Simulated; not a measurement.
# 1T-PbSe2 monolayer in a perpendicular field, part 2 of 2

What dipole does a perpendicular field induce in the 1T-PbSe2 monolayer, and does the gap follow? A positive field points along +c.

Plane-wave DFT, PBE-D3(BJ), built-in PAW (set soft_1); PAW set soft_1.

So far. Step 2 (Relaxation): The lattice constant a goes from 3.625 to 3.946 Å.

### Step 3. Single point, field 0

A sawtooth potential applies the field, turning back in the middle of the vacuum. With the dipole correction the typed value is the field outside the slab. The induced dipole is small, so the SCF threshold is tight.

The cell differs from the one that the last finished run ended in (c 36.758 → 21.368 Å).

input.yaml

```yaml
crystal:
  lattice:
    - [3.9457876328, 0.0, 0.0]
    - [-1.9728938164, 3.417152328, 0.0]
    - [0.0, 0.0, 21.3675512031]
  atoms:
    - { symbol: Se, position: [0.6666666667, 0.3333333333, 0.4211994119] }
    - { symbol: Pb, position: [0.0, 0.0, 0.5] }
    - { symbol: Se, position: [0.3333333333, 0.6666666667, 0.5788005881] }
kpoints:
  mp_grid: { grid: [18, 18, 1] }
  band_path:
    path: [[0, 0, 0], [0.5, 0, 0], [0.33333333, 0.33333333, 0], [0, 0, 0]]
    npoints: 16
hamiltonian:
  xc: pbe
  dispersion: d3bj
  pseudopotentials: { kind: paw, paw: { folder: soft_1 } }
scf:
  occupations: { method: fermi_dirac, width: 0.02585 }
  convergence: { dr2_threshold: 1.0e-10 }
efield:
  axis: 3
  dipole_correction: true
  ramp_position: 0.97
  ramp_width: 0.06
  amplitude: 0
output:
  dos: { projected: true, e_range: [-6, 5] }
  write_potential: true
  write_density: true
  volumetric_format: npy
  elf: true
```

Launch:

```console
$ dft run input.yaml --threads 2 --pin off --max-ram 3072MiB --backend cpu --events-out ev --progress --plain --runs-dir out
```

Numbers of over 12 decimals in the logs are rounded to 6 here.

What it wrote:

```text
[...]
Crystal: 3 atoms, lattice volume = 288.106 Å³
Basis set: ecut = 420 eV, 5711 PW (Γ)
Bands: 28, of which v1, the nominal top of the filled ones, is band 23 counted from 1 (22 counted from 0)
Symmetry: 6 space group operations
k-points: 37 of 324 (time reversal used)
[...]
SCF iter   1: F=—  HF=-22847.999695 eV  |F-HF|=—  |Δ(HF+E_count)|=         —  Δρ=1.44e-2  dr2=9.55e-1  ethr=2.09e-3  p=0.000 e·Å  D=8.03e-15 V/Å  ΔV_dip=-0.00 eV  dr2_dipole=3.63e-12  V_vac-E_F(+/−)=6.34/6.34 eV  ⟨swp⟩=1.0  Hψ=6892  notcnv=0
efield: sawtooth ramp at fractional position 0.9700 (set: `efield.ramp_position`, or a place that a band, a saddle search or an elastic batch's reference lends), width 0.0600; the density the first Hamiltonian is built on has a dipole p = 0.000 e·Å; the dipole correction subtracts the counter field D = 8.03e-15 V/Å, which shifts the + side's vacuum level by -0.00 eV against the − side's; the planar-averaged density in the ramp window peaks in size at 7.8e-6 e/Å³
[...]
SCF iter   2: F=—  HF=-22847.761558 eV  |F-HF|=—  |Δ(HF+E_count)|=   2.38e-1  Δρ=6.37e-3  dr2=1.22e-1  ethr=2.08e-3  p=-0.000 e·Å  D=-5.26e-7 V/Å  ΔV_dip=0.00 eV  dr2_dipole=3.06e-12  V_vac-E_F(+/−)=6.19/6.19 eV  ⟨swp⟩=3.0  Hψ=1628  notcnv=0
[...]
SCF iter  11: F=-22847.752630 eV  HF=-22847.752630 eV  |F-HF|=0.00e0  |Δ(HF+E_count)|=  1.82e-11  Δρ=3.85e-8  dr2=4.00e-12  ethr=1.00e-12  p=-0.000 e·Å  D=-6.02e-8 V/Å  ΔV_dip=0.00 eV  dr2_dipole=2.14e-13  V_vac-E_F(+/−)=5.86/5.86 eV  ⟨swp⟩=2.0  Hψ=2036  notcnv=0
SCF 1 converged in 11 iterations: F = -22847.752630 eV  dr2 = 4.00e-12
[...]
NSCF: frozen V_eff on 49 k-points
efield: sawtooth ramp at fractional position 0.9700 (kept from the solve that this one continues, or follows in the run), width 0.0600; the density the first Hamiltonian is built on has a dipole p = -0.000 e·Å; the dipole correction subtracts the counter field D = -6.02e-8 V/Å, which shifts the + side's vacuum level by +0.00 eV against the − side's; the planar-averaged density in the ramp window peaks in size at 7.9e-6 e/Å³
[...]
SCF converged after 11 iterations
Free energy (F): -22847.752630 eV
[...]
Internal energy: -22847.751200 eV  (E = F + TS)
E sigma→0 (E₀):  -22847.751915 eV
Entropy (-TS):   -0.001430 eV (-0.477 meV/atom)
Fermi energy:    -1.983956 eV
Dipole field:    D = 0.000000 V/Å  (p = 0.000001 e·Å, saw-weighted, corrected)
Work function:   Φ+ = 5.8618 eV   Φ− = 5.8618 eV
Levels:          The Fermi level and band energies are counted from a zero that moves with the ramp; work functions are not
[...]
--- Band table (eV; the first three rows and the last of 37) ---
  k-point 0: bands = [... 19 lower, -2.5365, -2.5365, -2.0514, -2.0514, -1.3788, 0.9901, 2.6219, 2.6219, ... 1 higher]
  k-point 1: bands = [... 19 lower, -2.8174, -2.6093, -2.2268, -2.0451, -1.1864, 1.1941, 2.4815, 2.6814, ... 1 higher]
  k-point 2: bands = [... 19 lower, -3.2526, -2.7914, -2.6313, -2.0471, -0.9045, 1.5776, 2.3450, 2.8386, ... 1 higher]
  k-point 36: bands = [... 19 lower, -5.3039, -5.0059, -2.8876, -2.8876, -1.2239, 2.7799, 2.7799, 4.2240, ... 1 higher]
```

It took 26 s on 2 threads of Arm Neoverse V1, shared host; peak memory 0.66 GiB; 52 s of CPU time.

This step gave:

```
energy at zero smearing            : -22847.7519 eV
dipole along the normal            : 7.30e-7 e·Å
gap along the path                 : 0.08345 eV
smallest direct gap along the path : 0.3801 eV
ionisation energy, upper face      : 5.922 eV
electron affinity, upper face      : 5.838 eV
gap, the smaller of path and mesh  : 0.08345 eV
```

Running mean over a fixed 2.5 Å (it still follows the layers) of the planar mean; the ramp of the sawtooth is left out. Table of electron's electrostatic potential energy less the Fermi level by z:

```csv
z (Å),electron's electrostatic potential energy less the Fermi level (eV)
3.0,5.86
3.5,5.86
4.0,5.86
4.5,5.86
5.0,5.86
5.5,5.85
6.0,5.83
6.5,5.73
7.0,5.27
7.5,4.16
8.0,2.89
8.5,1.32
9.0,-0.711
9.5,-3.03
10.0,-4.56
10.5,-5.20
11.0,-5.11
11.5,-4.24
12.0,-2.46
12.5,-0.101
13.0,1.77
13.5,3.25
14.0,4.48
14.5,5.46
15.0,5.77
15.5,5.84
16.0,5.86
16.5,5.86
17.0,5.86
17.5,5.86
18.0,5.86
```

The density of states has structure finer than the step of the table below, so its rows give means over 0.2 eV, whole bins alone (the curve runs from -6 to 2.02 eV). Peaks (eV: height): -3.49: 2.81, -2.31: 10.1, -1.31: 4.65, -0.87: 9.09, -0.57: 5.86, 0.78: 3.73, 1.17: 3.94.

The density of states by energy, zero at the Fermi level of the run, which the smearing sets inside the gap; means over each step:

energy (eV), density of states (states/eV a cell) and a bar:
```
     -4.2        0.0 
     -4.0        0.9 #####
     -3.8        1.6 ########
     -3.6        1.9 ##########
     -3.4        1.5 ########
     -3.2        1.5 ########
     -3.0        1.5 ########
     -2.8        1.8 ##########
     -2.6        2.1 ###########
     -2.4        3.7 ####################
     -2.2        3.3 ##################
     -2.0        2.6 ##############
     -1.8        1.8 ##########
     -1.6        1.5 ########
     -1.4        1.9 ##########
     -1.2        2.5 #############
     -1.0        3.7 ####################
     -0.8        5.6 ##############################
     -0.6        4.2 ######################
     -0.4        3.2 #################
     -0.2        2.0 ###########
      0.0        0.6 ###
      0.2        0.9 #####
      0.4        1.1 ######
      0.6        1.5 ########
      0.8        2.7 ##############
      1.0        1.9 ##########
      1.2        1.6 ########
      1.4        0.0
```

Projected DOS per atom over height of the atomic layer and energy from the Fermi level. Layers: Se Pb Se from below.

Ten even steps from '0' (0.00 states/eV) to '9' (2.54 states/eV), each cell a mean:
```
000
000
212
323
101
101
505
909
505
212
313
424
323
212
111
222
111
000
000
000
000
000
```
Columns: height of the atomic layer (Å) from 9 to 12.4; rows upwards: energy from the Fermi level (eV) from -5.96 to 1.96.

Electronic bands along the path, in eV, zero at the Fermi level of the run, which the smearing sets inside the gap:

```csv
point,band 20,band 21,band 22,band 23,band 24,band 25,band 26,band 27
Γ,-0.55,-0.55,-0.07,-0.07,0.61,2.97,4.61,4.61
halfway,-1.82,-1.41,-0.95,-0.17,0.90,3.77,5.18,5.28
M,-2.31,-2.01,-0.81,-0.36,0.02,3.81,5.04,5.40
halfway,-2.77,-2.46,-0.87,-0.79,0.60,4.54,4.90,5.47
K,-3.32,-3.02,-0.90,-0.90,0.76,4.76,4.76,6.21
halfway,-2.58,-1.48,-0.90,-0.58,1.12,4.51,4.58,5.32
Γ,-0.55,-0.55,-0.07,-0.07,0.61,2.97,4.61,4.61
```

ELF in the ca plane at fractional y = 0.000, with atoms of Pb within 0.2 Å of it. It is the smooth field of the valence electrons, not physical close to the nuclei.

Ten even steps from '0' (0.00) to '9' (0.74), each cell a mean:
```
00000000000000000000235201442100000000000000
00000000000000000112234544533211000000000000
00000000000000012456653444345665310000000000
00000000000000125789875322368998641000000000
00000000000000136899986211479999852100000000
00000000000000136899985212479999742000000000
00000000000000014678764333357887521000000000
00000000000000001234433455434432100000000000
00000000000000000001235322442100000000000000
00000000000000000000235100342100000000000000
```
Columns run along c (16.0 Å, from fractional 0.09 to 0.83 of the cell), rows up along a (3.9 Å). Atoms in or near the plane, at fractional coordinates: Pb at (0.50, 0.00).

Electrostatic potential energy in the ca plane at fractional y = 0.000, with atoms of Pb within 0.2 Å of it. With pseudopotentials it is smooth inside the atoms' cores, unlike the true potential.

Ten even steps from '0' (-37 eV) to '9' (4 eV), each cell a mean:
```
99999999999999999999871000048999999999999999
99999999999999999999985100278999999999999999
99999999999999999999988656789999999999999999
99999999999999999998888888888899999999999999
99999999999999999988889999988889999999999999
99999999999999999998889999988889999999999999
99999999999999999999888877888999999999999999
99999999999999999999987422588999999999999999
99999999999999999999973000068999999999999999
99999999999999999999871000048999999999999999
```
Columns run along c (16.0 Å, from fractional 0.09 to 0.83 of the cell; values clipped at the 3rd and 97th percentile), rows up along a (3.9 Å). Atoms in or near the plane, at fractional coordinates: Pb at (0.50, 0.00).

Valence density in the ca plane at fractional y = 0.000, with atoms of Pb within 0.2 Å of it. It is the smooth field of the valence electrons, not physical close to the nuclei.

Ten steps, logarithmic in the rise over the least value, from '0' (0.0 e/Å³) to '9' (7.5 e/Å³), each cell a mean:
```
00000000000000000001136899742100000000000000
00000000000000000001124677532110000000000000
00000000000000000112223344322211000000000000
00000000000000000122322222223321100000000000
00000000000000000123332111223332100000000000
00000000000000000123332211223322100000000000
00000000000000000112222233222221000000000000
00000000000000000011223555432111000000000000
00000000000000000001135788642100000000000000
00000000000000000000136999852100000000000000
```
Columns run along c (16.0 Å, from fractional 0.09 to 0.83 of the cell), rows up along a (3.9 Å). Atoms in or near the plane, at fractional coordinates: Pb at (0.50, 0.00).

The gap is 0.08 eV, with the valence edge 5.92 eV and the conduction edge 5.84 eV under the upper vacuum level. Spin-orbit coupling, left out in this run, matters for the bands of elements this heavy.

### Step 4. Atoms held, field 0.1 V/Å

Edit input.yaml of step 3 so:

```diff
@@ -24,7 +24,6 @@
   dipole_correction: true
-  ramp_position: 0.97
-  ramp_width: 0.06
-  amplitude: 0
+  ramp_position: 0.9485
+  ramp_width: 0.103
+  amplitude: 0.1
 output:
-  dos: { projected: true, e_range: [-6, 5] }
   write_potential: true
@@ -32,2 +31 @@
   volumetric_format: npy
-  elf: true
```

What it wrote:

```text
[...]
Crystal: 3 atoms, lattice volume = 288.106 Å³
Basis set: ecut = 420 eV, 5711 PW (Γ)
Bands: 28, of which v1, the nominal top of the filled ones, is band 23 counted from 1 (22 counted from 0)
Symmetry: 6 space group operations
k-points: 37 of 324 (time reversal used)
[...]
k-point 0: bands = [... 19 lower, -2.5371, -2.5371, -2.0518, -2.0518, -1.3794, 0.9895, 2.6215, 2.6215, ... 1 higher]
  k-point 1: bands = [... 19 lower, -2.8179, -2.6098, -2.2273, -2.0455, -1.1869, 1.1935, 2.4791, 2.6809, ... 1 higher]
  k-point 2: bands = [... 19 lower, -3.2529, -2.7920, -2.6318, -2.0475, -0.9050, 1.5768, 2.3420, 2.8381, ... 1 higher]
  k-point 36: bands = [... 19 lower, -5.3040, -5.0064, -2.8922, -2.8840, -1.2244, 2.7786, 2.7797, 4.2233, ... 1 higher]
[key lines of the parts left out:]
SCF converged after 11 iterations
Free energy (F): -22847.754684 eV
Fermi energy:    -1.984418 eV
Dipole field:    D = 0.025792 V/Å  (p = 0.041065 e·Å, saw-weighted, corrected)
```

Wall time 25 s (2 threads); peak memory 0.63 GiB; 50 s of CPU time.

The dipole is 0.0411 e·Å, and the gap 0.083 eV.

### Step 5. Single point, field -0.1 V/Å

Edit input.yaml of step 4 so:

```diff
@@ -26,3 +26,3 @@
   ramp_width: 0.103
-  amplitude: 0.1
+  amplitude: -0.1
 output:
```

What it wrote:

```text
[...]
Crystal: 3 atoms, lattice volume = 288.106 Å³
Basis set: ecut = 420 eV, 5711 PW (Γ)
Bands: 28, of which v1, the nominal top of the filled ones, is band 23 counted from 1 (22 counted from 0)
Symmetry: 6 space group operations
k-points: 37 of 324 (time reversal used)
[...]
k-point 0: bands = [... 19 lower, -2.5371, -2.5371, -2.0518, -2.0518, -1.3794, 0.9895, 2.6215, 2.6215, ... 1 higher]
  k-point 1: bands = [... 19 lower, -2.8179, -2.6098, -2.2273, -2.0455, -1.1869, 1.1935, 2.4791, 2.6809, ... 1 higher]
  k-point 2: bands = [... 19 lower, -3.2529, -2.7920, -2.6318, -2.0475, -0.9050, 1.5768, 2.3420, 2.8381, ... 1 higher]
  k-point 36: bands = [... 19 lower, -5.3040, -5.0064, -2.8922, -2.8840, -1.2244, 2.7786, 2.7797, 4.2233, ... 1 higher]
[key lines of the parts left out:]
SCF converged after 11 iterations
Free energy (F): -22847.754684 eV
Fermi energy:    -1.984418 eV
Dipole field:    D = -0.025791 V/Å  (p = -0.041065 e·Å, saw-weighted, corrected)
```

Run time: 25 s. Hardware: 2 threads; peak memory 0.63 GiB.

The dipole is -0.0411 e·Å, and the gap 0.083 eV.

### Step 6. Response, atoms held

This step: plane-wave DFT, PBE-D3(BJ), built-in PAW (set soft_1); response to a field along the normal, atoms held; PAW set soft_1.

The dipoles give the slope, and the difference of two potentials shows where the field is screened.

This step gave:

* equivalent conductor thickness p/(ε₀AE): 5.511 Å
* distance between the outer atoms: 3.368 Å

The dipole of the cell by applied field:

```csv
applied field (V/Å),dipole of the cell (e·Å)
-0.1000,-0.0411
0.0000,7.3e-7
0.1000,0.0411
```

Local field over the applied field, running mean. From the potentials at -0.1 and 0.1 V/Å; running mean over 2.5 Å. The local field over applied field by z:

z (Å), local field over applied field and a bar:
```
     4.01      1.000 ##############################
     4.30      0.999 ##############################
     4.75      0.998 ##############################
     5.05      0.996 ##############################
     5.49      0.988 ##############################
     5.79      0.978 #############################
     6.23      0.947 ############################
     6.53      0.909 ###########################
     6.83      0.851 #########################
     7.27      0.725 ######################
     7.57      0.625 ##################
     8.01      0.466 ##############
     8.31      0.359 ##########
     8.75      0.213 ######
     9.05      0.137 ###
     9.35      0.085 ##
     9.79      0.046 #
    10.09      0.034 
    10.54      0.023 
    10.83      0.023 
    11.28      0.034 
    11.57      0.046 #
    12.02      0.085 ##
    12.32      0.137 ###
    12.61      0.213 ######
    13.06      0.359 ##########
    13.35      0.466 ##############
    13.80      0.625 ##################
    14.10      0.725 ######################
    14.54      0.851 #########################
    14.84      0.909 ###########################
    15.14      0.947 ############################
    15.58      0.978 #############################
    15.88      0.988 ##############################
    16.32      0.996 ##############################
    16.62      0.998 ##############################
    17.06      0.999 ##############################
    17.36      1.000 ##############################
```

Electrons, planar mean, per unit field. Table of induced electron density by z:

```csv
z (Å),induced electron density (e/Å³ per V/Å)
4.5,5.1e-6
5.0,1.7e-5
5.5,5.2e-5
6.0,1.6e-4
6.5,4.4e-4
7.0,0.00111
7.5,0.00243
8.0,0.00355
8.5,0.00208
9.0,8.8e-4
9.5,5.8e-4
10.0,-6.4e-4
10.5,-2.7e-4
11.0,4.6e-4
11.5,4.1e-4
12.0,-6.8e-4
12.5,-0.00107
13.0,-0.00267
13.5,-0.00342
14.0,-0.00202
14.5,-8.8e-4
15.0,-3.3e-4
15.5,-1.2e-4
16.0,-3.9e-5
16.5,-1.2e-5
17.0,-3.7e-6
```

The smaller of the gaps on the path and on the k-mesh, counted as 0 under 0.03 eV. The gap stays at 0.0834 eV for applied field from -0.1 to 0.1 V/Å.

By hand: between -0.1 and 0.1 V/Å the dipole changes by 0.08213 e·Å, a slope of 0.4106 e·Å²/V. A perfect conductor of thickness t has p = ε₀AEt, so t = 180.95 × 0.4106 / 13.483 = 5.51 Å (e/ε₀ = 180.95 V·Å, A in Å²).

The induced dipole is that of a conductor 5.51 Å thick.

### Step 7. Results

| Property | Result |
| --- | --- |
| gap without field | 0.0835 eV |
| ionisation energy, upper face | 5.92 eV |
| electron affinity, upper face | 5.84 eV |
| equivalent conductor thickness, atoms held | 5.51 Å |

The induced dipole equals that of a perfect conductor 5.51 Å thick, while the outer atoms lie 3.37 Å apart; an out-of-plane ε follows only once a thickness t is chosen, by 1 − 1/ε = 5.51 Å / t. The gap stays within 0.01 eV of 0.08 eV over the fields run, up to 0.1 V/Å in size. Semilocal functionals give gaps that are too small, and excitons are not included. Spin-orbit coupling is left out, which matters for the bands of elements this heavy.

[Logs are printed without paths, hosts, clocks, repeated set-up lines and the standing remarks that a program may print on its own settings, such as how far it seeks lower states.]

[Hosts, paths, dates, database ids (printed as entryN), source tags and the programs' standing remarks are cut or masked in the printed files.]

[Maps of the electrostatic potential energy from the program leave out the sawtooth potential of an applied field or a dipole correction, so their vacuum need not be flat; planar profiles and work functions include it.]

[The density of states shown here was stored with 400 of the rows of the run's finer table, so its peaks can read low, often by over a quarter, or be missed, and its means over a window can be off by a tenth or more.]
